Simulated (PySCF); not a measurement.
Gas-phase reaction: 2 CH₃C(CH₃)₂CH₃ + 2 CF₂ → 3 C₄H₈ (cyclic) + 4 F

Computed with PySCF (xtb for GFN2) and rigid-rotor harmonic-oscillator thermochemistry at 1 bar. Table values come from the NASA 1993 polynomials. After a fit of one offset per element over all species, the range-separated, M06-2X, PBE0/def2-QZVP and CCSD(T)/def2-TZVPP enthalpies, where run, lie to one side of the table for CF₂ (-21 kJ/mol): a fault of the table's entry, another state or a shared error of the levels is possible; this was not checked at source. † marks an energy on the PBE0/def2-TZVP geometry and frequencies; other levels use their own. MP2 and CCSD(T) freeze the core. Open shells (unrestricted): F (multiplicity 2, electronic degeneracy 6); the rest are closed-shell singlets. GFN2 has no spin-polarisation term. Spin-orbit splitting is ignored; it lowers the true energy and changes the entropy of F. MP2 isn't extrapolated to the basis-set limit; its ΔH°(298 K) is 1088.8 kJ in def2-SVP and 1146.8 kJ in def2-TZVPP. CCSD(T) isn't extrapolated to the basis-set limit. The harmonic model lacks anharmonicity and excited electronic states, which grow with temperature; levels with a mode under 35 cm⁻¹ are left out. Internal rotation in CH₃C(CH₃)₂CH₃ is treated as a harmonic vibration of one conformer, which makes the entropy rough. The table's entry may be an old estimate for CH₃C(CH₃)₂CH₃, CF₂, C₄H₈ (cyclic) (not checked at source).

| level | ΔH°(298 K), kJ | minus table | ΔG°(2500 K), kJ |
|---|---|---|---|
| table | 1100.8 | - | 333.5 |
| CCSD(T)/def2-SVP† | 1043.6 | -57.2 | 216.8 |
| GFN2-xTB | 772.2 | -328.6 | -73.1 |
| HF/def2-TZVP† | 644.1 | -456.7 | -182.7 |
| MP2/def2-TZVPP† | 1146.8 | 46.0 | 320.0 |
| PBE0/def2-SVP† | 1050.1 | -50.7 | 223.3 |
| ωB97X-V/def2-TZVP† | 1110.1 | 9.3 | 283.3 |
